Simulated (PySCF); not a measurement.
disilene (H4Si2), SMILES [SiH2]=[SiH2]. Geometry: B3LYP-D3(BJ)/def2-TZVP.

TDA-PBE/def2-TZVPD (PySCF) puts the lowest singlet excitations at 4.35, 4.50, 5.02, 5.08, 5.25, 5.86 eV.

Question: What are the lowest excitation roots from PySCF with ADC(2)/aug-cc-pVDZ? (The exact figures need the calculation; the answer reports its results.)

Answer: 4.08, 4.92, 5.21, 5.41, 5.98, 6.14 eV. S1 differs by -0.27 eV (second minus first; roots are paired by order, and the bases may differ).
